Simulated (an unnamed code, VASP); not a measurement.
**BaMgHN in two plane-wave programs**

One calculation is typed for both programs; each brings its own data sets. How far apart do they land? The cell is generated by rule, not measured, and may not be a known phase. The cell is taken from a series of runs on this material, whose earlier steps may have relaxed, scaled, displaced or heated it; both programs get it as it stands.

Method: plane waves, with VASP 6.6.1 beside it; LDA, in the unnamed code.

The structure was built from a prototype and need not be the compound's stable phase.

## Step 1: Starting point

Symmetry: R3m, No. 160, trigonal system. Conventional cell: a = 3.570 Å, b = 3.570 Å, c = 17.609 Å, α = 90.00°, β = 90.00°, γ = 120.00°. Mg has 1 H at 1.86 Å and 3 N at 2.22 Å nearest. Nearest to Ba lie 3 H at 2.58 Å and 3 N at 2.64 Å. H has 1 Mg at 1.86 Å and 3 Ba at 2.58 Å nearest. Nearest to N lie 3 Mg at 2.22 Å and 3 Ba at 2.64 Å. Farther neighbours and most contacts between anions are not listed.

## Step 2: unnamed code: relaxation of cell and atoms, LDA

The unnamed code runs on its default PAW (the set named soft_2) files.

The relaxed volume is the usual yardstick between codes: in a stiff, nearly cubic crystal its relative difference is about their pressure difference at one cell divided by the bulk modulus.

input.yaml

```yaml
crystal:
  lattice:
    - [1.7849761249, 1.0305564462, 5.8697132641]
    - [-1.7849761249, 1.0305564462, 5.8697132641]
    - [0.0, -2.0611128924, 5.8697132641]
  atoms:
    - { symbol: Mg, position: [0.1450384848, 0.1450384848, 0.1450384848] }
    - { symbol: Ba, position: [0.6721771961, 0.6721771961, 0.6721771961] }
    - { symbol: H, position: [0.2505340655, 0.2505340655, 0.2505340655] }
    - { symbol: "N", position: [0.4322805262, 0.4322805262, 0.4322805262] }
kpoints:
  mp_grid: { grid: [9, 9, 9] }
hamiltonian:
  xc: lda
scf:
  occupations: { method: fixed }
output:
  forces: true
  stress: true
  eigenvalues: true
relax:
  adjacent_minimum: "off"
  f_tol: 0.001
  max_steps: 60
  cell: { stress_tol: 0.01 }
```

Run with:

```
> dft run input.yaml --threads 4 --pin off --max-ram 7168MiB --backend cpu --events-out ev --progress --plain --runs-dir out
```

Numbers of over 12 decimals in the logs are rounded to 6 here.

What it wrote:

```text
basis.fft_grid_basis auto: the FFT boxes are laid along the combinations [[1, 0, -1], [0, 1, -1], [0, 0, 1]] of the cell's own vectors, 3.570, 3.570 and 6.221 Å long. The dense box has 24×24×45 points. Along the cell's own vectors, as sized, it would have 45×45×45, 3.52 times as many. Of the 6 symmetry operations that the crystal satisfies within crystal.symmetry.tolerance (time reversal apart; of a slab, those that  [...]
Engine: dft, aarch64-unknown-linux-gnu
Pseudopotentials: kind: paw
Pseudopotential: Mg, paw, valence charge 10, recommended cutoff 420 eV (normal), Mg.paw
Pseudopotential: Ba, paw, valence charge 10, recommended cutoff 420 eV (normal), Ba.paw
Pseudopotential: H, paw, valence charge 1, recommended cutoff 420 eV (normal), H.paw
Pseudopotential: N, paw, valence charge 5, recommended cutoff 420 eV (normal), N.paw
Functional definition: SPW92
  exchange = slater_x
  correlation = pw_c
Crystal: 4 atoms, lattice volume = 64.785 Å³
Basis set: ecut = 420 eV, 1237 PW (Γ), FFT grids on a1−a3, a2−a3, a3
Bands: 17, of which v1, the nominal top of the filled ones, is band 13 counted from 1 (12 counted from 0)
Symmetry: 6 space group operations
Space group: R3m (ITA 160), of the structure as read, at distance tolerance 4.0e-5 Å
k-points: 85 of 729 (time reversal used)
Non-local potential: Mg, projectors of the file, l = 0: 3, l = 1: 2, l = 2: 1
Non-local potential: Ba, projectors of the file, l = 0: 3, l = 1: 2, l = 2: 2, l = 3: 2
Non-local potential: H, projectors of the file, l = 0: 2, l = 1: 1
Non-local potential: N, projectors of the file, l = 0: 2, l = 1: 2, l = 2: 1
PAW form: soft (Blöchl's): semilocal exchange-correlation on the pseudo side does not see the compensation charge
PAW frozen core: Mg, regenerated for the run's functional, and the local potential with it (the file was generated under x = pbe(κ = 0.804, μ = 0.219515), c = pbe(β = 0.066725))
PAW frozen core: Ba, regenerated for the run's functional, and the local potential with it (the file was generated under x = pbe(κ = 0.804, μ = 0.219515), c = pbe(β = 0.066725))
PAW frozen core: N, regenerated for the run's functional, and the local potential with it (the file was generated under x = pbe(κ = 0.804, μ = 0.219515), c = pbe(β = 0.066725))
PAW one-centre angular grid: Mg, 110 points (default); XC on 64 Gauss nodes
PAW one-centre angular grid: Ba, 194 points (default); XC on 64 Gauss nodes
PAW one-centre angular grid: H, 110 points (default); XC on 64 Gauss nodes
PAW one-centre angular grid: N, 110 points (default); XC on 64 Gauss nodes
Initial density: superposition of atomic densities (neutral atoms: chi_scale 0, normalization atom), corrected by the library's trained network
Initial wavefunctions: pseudopotential atomic-orbital guess
Functional: x = slater, c = lda
SCF iter   1: F=—  HF=-8073.034098 eV  |F-HF|=—  |Δ(HF+E_count)|=         —  Δρ=1.18e-2  dr2=1.05e-1  ethr=1.77e-3  ⟨swp⟩=4.4  Hψ=6838  notcnv=0  defer=140
preconditioner: auto → none  [insulator: Δε(μ)=1.805 eV  Ē_g=10.798 eV  n_scr=16 (ndim 8)  ℏωp=18.5 eV  f_vac=0.010  ε∞_Penn≈3.9]
SCF iter   2: F=—  HF=-8073.029838 eV  |F-HF|=—  |Δ(HF+E_count)|=   4.26e-3  Δρ=1.24e-2  dr2=1.33e-1  ethr=4.04e-4  ⟨swp⟩=2.8  Hψ=2829  notcnv=0  defer=170
SCF iter   3: F=—  HF=-8073.005365 eV  |F-HF|=—  |Δ(HF+E_count)|=   2.45e-2  Δρ=2.96e-3  dr2=6.36e-3  ethr=4.04e-4  ⟨swp⟩=3.0  Hψ=2185  notcnv=0  defer=170
SCF iter   4: F=—  HF=-8073.003626 eV  |F-HF|=—  |Δ(HF+E_count)|=   1.74e-3  Δρ=7.19e-4  dr2=1.73e-4  ethr=2.45e-5  ⟨swp⟩=2.2  Hψ=3270  notcnv=0  defer=170
SCF iter   5: F=—  HF=-8073.003584 eV  |F-HF|=—  |Δ(HF+E_count)|=   4.21e-5  Δρ=2.06e-4  dr2=1.39e-5  ethr=6.67e-7  ⟨swp⟩=2.4  Hψ=2499  notcnv=0  defer=139
SCF iter   6: F=—  HF=-8073.003583 eV  |F-HF|=—  |Δ(HF+E_count)|=   8.56e-7  Δρ=3.82e-5  dr2=1.73e-6  ethr=5.33e-8  ⟨swp⟩=2.0  Hψ=1865  notcnv=0  defer=45
SCF iter   7: F=-8073.003582 eV  HF=-8073.003582 eV  |F-HF|=3.71e-9  |Δ(HF+E_count)|=   3.31e-7  Δρ=1.38e-5  dr2=6.91e-8  ethr=3.85e-10  ⟨swp⟩=7.5  Hψ=10084  notcnv=0
SCF 1 converged in 7 iterations: F = -8073.003582 eV  dr2 = 6.91e-8
  greatest PAW one-centre occupation: 1.000 electrons in one spin orbital (limit 2), on the Mg atom at site 0 (counted from 0), in its partial waves of l = 1
relax step   1: F+E_penalty+E_count = -8073.00358239 eV  Δ(F+E_penalty+E_count) = +0.000e0 eV  max|allowed force component| = 2.076e-3 eV/Å  Δτ_max = 0.0000 Å  P = +0.013 GPa  Ω = 64.785 Å³  (7 SCF iters, dr2 threshold 1.00e-7 eV, accepted)
[...]
relax step   2: F+E_penalty+E_count = -8073.00355018 eV  Δ(F+E_penalty+E_count) = +3.221e-5 eV  max|allowed force component| = 3.937e-3 eV/Å  Δτ_max = 0.0005 Å  P = -0.013 GPa  Ω = 64.809 Å³  energy of the carried Pulay correction = -3.125e-5 eV  (6 SCF iters, dr2 threshold 4.53e-10 eV, rejected (line search))
[...]
relax step   3: F+E_penalty+E_count = -8073.00357041 eV  Δ(F+E_penalty+E_count) = +1.197e-5 eV  max|allowed force component| = 1.138e-3 eV/Å  Δτ_max = 0.0001 Å  P = +0.002 GPa  Ω = 64.794 Å³  energy of the carried Pulay correction = -1.252e-5 eV  (7 SCF iters, accepted)
[...]
relax step   4: F+E_penalty+E_count = -8073.00356491 eV  Δ(F+E_penalty+E_count) = +5.504e-6 eV  max|allowed force component| = 9.144e-4 eV/Å  Δτ_max = 0.0001 Å  P = -0.001 GPa  Ω = 64.799 Å³  energy of the carried Pulay correction = -1.810e-5 eV  (5 SCF iters, dr2 threshold 8.09e-11 eV, accepted)
[...]
relax step   5: F+E_penalty+E_count = -8073.00358018 eV  Δ(F+E_penalty+E_count) = -1.527e-5 eV  max|allowed force component| = 9.192e-4 eV/Å  Δτ_max = 0.0000 Å  P = -0.000 GPa  Ω = 64.799 Å³  stress off target by 4.05e-3 GPa  SCF on the basis re-selected at this cell (its energy is not comparable with the rows above)  (10 SCF iters)
basis re-selected at this cell: Δ(F+E_penalty+E_count) = -1.527e-5 eV, ΔP = +0.000 GPa vs the last step (what re-selecting the basis moved, of the pressure what is left beyond the Pulay correction that the steps carried, after the strain that the cell walked since its last selection, with what the two solves' SCF thresholds leave and, on support functions, any second-order correction that the steps lacked; it is no m [...]
SCF converged after 10 iterations
Free energy (F): -8073.003580 eV
Harris-Foulkes:  -8073.003580 eV  (|F-HF|=0.00e0)
Internal energy: -8073.003580 eV  (E = F + TS)
E sigma→0 (E₀):  -8073.003580 eV
Fermi energy:    7.335123 eV
--- Per-component energies (eV) ---
  E_band       = -352.674519
  E_kinetic    = 390.839246
  E_local      = -2258.820392  (includes V_loc(G=0)·N_el)
  E_nonlocal   = 205.155890
  E_hartree    = 830.407356
  E_xc         = -266.351511
  E_vxc        = -263.949665  (∫ρ·V_xc dr)
  E_paw        = -5446.829884  (= ΣΔE_a)
  E_vpaw       = -86.713223  (= ΣTr[D̂ρ^β])
  E_aug_tail   = -0.001087  (compensation charges beyond the density's cutoff)
  E_ewald      = -1527.916238
  E_core_change = 0.513039  (= ΣΔE_core)
  E_smearing   = -0.000000  (= −TS)
  E_closure    = 0.000000  (closes the sum)
  Σ components = -8073.003580   (vs F -8073.003580, Δ=0.00e0)
--- Forces (eV/Å), atoms counted from 1 ---
  atom   1  Mg    -0.00000000    -0.00000000     0.00083514
  atom   2  Ba    -0.00000000    -0.00000000    -0.00016886
  atom   3  H      0.00000000     0.00000000     0.00025381
  atom   4  N      0.00000000     0.00000000    -0.00091891
  max |Σ_I F_I| component: 1.18e-6 eV/Å
--- Stress (GPa, compression-positive) ---
        0.001385       0.000000      -0.000000
        0.000000       0.001385      -0.000000
       -0.000000      -0.000000      -0.004055
  P = ⅓ Tr σ = -0.0004 GPa (-0.004 kbar)
--- Band table (eV; the first three rows and the last of 85) ---
  k-point 0: bands = [... 9 lower, 4.3355, 5.8112, 7.0315, 7.0315, 10.5748, 11.8552, 12.1556, 12.1556]
  k-point 1: bands = [... 9 lower, 4.2411, 6.0302, 6.9498, 7.0239, 10.4623, 11.3764, 12.3500, 12.8084]
  k-point 2: bands = [... 9 lower, 4.1314, 6.0232, 6.9700, 6.9935, 10.1805, 11.1659, 12.9718, 12.9729]
  k-point 84: bands = [... 9 lower, 3.8042, 6.5466, 7.0434, 7.3351, 9.6597, 10.9916, 12.1742, 12.3634]
--- Relaxed structure (4 steps of the walk, 3 accepted, 1 SCFs on fresh bases) ---
  F+E_penalty+E_count = -8073.00358018 eV   max|allowed force component| = 9.192e-4 eV/Å   (the final SCF, on the basis selected at the relaxed cell)
  cell:  # Å, volume = 64.7985 Å³
    - [1.785087, 1.030621, 5.870237]
    - [-1.785087, 1.030621, 5.870237]
    - [0, -2.061241, 5.870237]
  atoms:
    - { symbol: Mg, position: [0.145042, 0.145042, 0.145042] }
    - { symbol: Ba, position: [0.672185, 0.672185, 0.672185] }
    - { symbol: H, position: [0.250524, 0.250524, 0.250524] }
    - { symbol: N, position: [0.432280, 0.432280, 0.432280] }
```

The job ended after 18 s (4 threads of Arm Neoverse V1, shared host).

Reading the cycles: dr2 is the Hartree energy of the density residual (eV), the measure of convergence; HF is the Harris–Foulkes estimate of the energy, which meets the free energy F at convergence.

## Step 3: VASP: relaxation of cell and atoms, LDA

The same cell, functional (in two slightly different forms) and mesh now go to VASP, with its own data sets.

Lines of VASP's logs that name or quote its potential files are left out.

INCAR

```
SYSTEM = BaMgHN
PREC = Accurate
ENCUT = 600
EDIFF = 1E-07
NELM = 120
ISMEAR = 0
SIGMA = 0.01
LREAL = .FALSE.
ALGO = Normal
GGA = CA
NBANDS = 15
LORBIT = 11
LWAVE = .FALSE.
LCHARG = .FALSE.
ISIF = 3
IBRION = 2
NSW = 80
EDIFFG = -0.005
LASPH = .TRUE.
GGA_COMPAT = .FALSE.
NELMIN = 4
EFERMI = MIDGAP
KPAR = 2
```

POSCAR

```
BaMgHN
1.0
    1.7849760000      1.0305560000      5.8697130000
   -1.7849760000      1.0305560000      5.8697130000
    0.0000000000     -2.0611130000      5.8697130000
Mg Ba H N
1 1 1 1
Direct
    0.1450385174      0.1450385174      0.1450384470
    0.6721773231      0.6721773231      0.6721769969
    0.2505340956      0.2505340956      0.2505339740
    0.4322806033      0.4322806033      0.4322803936
```

KPOINTS

```
Automatic mesh
0
Gamma
9 9 9
0 0 0
```

Potentials, in the order of the species: Mg, Ba_sv, H and N (LDA family, release 64).

Run with:

```
> mpirun -np 2 vasp_std
```

What it wrote:

```text
[banner, memory and clock lines left out]
running    2 mpi-ranks, on    1 nodes
 distrk:  each k-point on    1 cores,    2 groups
 distr:  one band on    1 cores,    1 groups

 POSCAR found type information on POSCAR MgBaH N
 POSCAR found :  4 types and       4 ions
 LDA part: xc-table for (Slater(with rela. corr.)+CA(PZ))
 , standard interpolation
 POSCAR, INCAR and KPOINTS ok, starting setup
 FFT: planning ... GRIDC
 FFT: planning ... GRID_SOFT
 FFT: planning ... GRID
 WAVECAR not read
 entering main loop
       N       E                     dE             d eps       ncg     rms          rms(c)
DAV:   1     0.967917856854E+02    0.96792E+02   -0.87817E+03  2550   0.117E+03
DAV:   2    -0.162806245731E+02   -0.11307E+03   -0.10636E+03  3649   0.210E+02
DAV:   3    -0.227909060325E+02   -0.65103E+01   -0.64816E+01  3569   0.556E+01
DAV:   4    -0.229345988492E+02   -0.14369E+00   -0.14367E+00  3537   0.627E+00
DAV:   5    -0.229365854364E+02   -0.19866E-02   -0.19865E-02  3610   0.643E-01    0.117E+01
DAV:   6    -0.194712066723E+02    0.34654E+01   -0.16196E+01  2725   0.270E+01    0.815E+00
DAV:   7    -0.190273217077E+02    0.44388E+00   -0.19340E+00  3145   0.882E+00    0.320E+00
DAV:   8    -0.189009209502E+02    0.12640E+00   -0.34916E-01  3362   0.387E+00    0.104E+00
DAV:   9    -0.188922192869E+02    0.87017E-02   -0.22681E-02  3412   0.103E+00    0.426E-01
DAV:  10    -0.188920539602E+02    0.16533E-03   -0.34930E-03  3012   0.428E-01    0.105E-01
DAV:  11    -0.188920170908E+02    0.36869E-04   -0.52560E-04  3596   0.162E-01    0.378E-02
DAV:  12    -0.188920189426E+02   -0.18518E-05   -0.64820E-05  2991   0.595E-02    0.900E-03
DAV:  13    -0.188920191436E+02   -0.20100E-06   -0.36094E-06  3502   0.128E-02    0.555E-03
DAV:  14    -0.188920190087E+02    0.13492E-06   -0.10525E-06  3180   0.694E-03    0.655E-04
DAV:  15    -0.188920190264E+02   -0.17658E-07   -0.13404E-07  2514   0.237E-03
   1 F= -.18892019E+02 E0= -.18892019E+02  d E =-.188920E+02
[... from here on, the cycles between the ionic steps are left out ...]
   2 F= -.18898537E+02 E0= -.18898537E+02  d E =-.651816E-02
   3 F= -.18898664E+02 E0= -.18898664E+02  d E =-.664542E-02
   4 F= -.18899559E+02 E0= -.18899559E+02  d E =-.894999E-03
   5 F= -.18899949E+02 E0= -.18899949E+02  d E =-.128425E-02
   6 F= -.18899954E+02 E0= -.18899954E+02  d E =-.128977E-02
   7 F= -.18900124E+02 E0= -.18900124E+02  d E =-.169577E-03
   8 F= -.18900186E+02 E0= -.18900186E+02  d E =-.231591E-03
   9 F= -.18900241E+02 E0= -.18900241E+02  d E =-.553590E-04
  10 F= -.18900253E+02 E0= -.18900253E+02  d E =-.673408E-04
  11 F= -.18900255E+02 E0= -.18900255E+02  d E =-.694917E-04
  12 F= -.18900258E+02 E0= -.18900258E+02  d E =-.220018E-05
 trial-energy change:   -0.000002  1 .order   -0.000002   -0.000024    0.000021
 step:   0.9348(harm=  0.9348)  dis= 0.00047  next Energy=   -18.900262 (dE=-0.656E-05)
 bond charge predicted
       N       E                     dE             d eps       ncg     rms          rms(c)
DAV:   1    -0.189002786920E+02   -0.21196E-04   -0.63330E-04  2550   0.191E-01    0.281E-02
DAV:   2    -0.189002659191E+02    0.12773E-04   -0.62679E-05  2914   0.533E-02    0.923E-03
DAV:   3    -0.189002627350E+02    0.31841E-05   -0.10257E-05  3904   0.230E-02    0.556E-03
DAV:   4    -0.189002620479E+02    0.68711E-06   -0.37794E-06  3993   0.124E-02    0.166E-03
DAV:   5    -0.189002620954E+02   -0.47513E-07   -0.63468E-08  1982   0.200E-03
  13 F= -.18900262E+02 E0= -.18900262E+02  d E =-.679460E-05
 curvature:  -0.65 expect dE=-0.508E-07 dE for cont linesearch -0.932E-08
 trial: gam= 0.00000 g(F)=  0.391E-07 g(S)=  0.396E-07 ort =-0.529E-06 (trialstep = 0.157E+01)
 search vector abs. value=  0.789E-07
 reached required accuracy - stopping structural energy minimisation
```

[end of part 1 of 2]

[Lines on the potential files, build, host, timing and source positions are cut from VASP's logs without a mark.]

[Logs are printed without paths, hosts, clocks, repeated set-up lines and the standing remarks that a program may print on its own settings, such as how far it seeks lower states.]

[Hosts, paths, dates, database ids (printed as entryN), source tags and the programs' standing remarks are cut or masked in the printed files.]

[VASP runs that did not converge can be left out without a line of their own.]
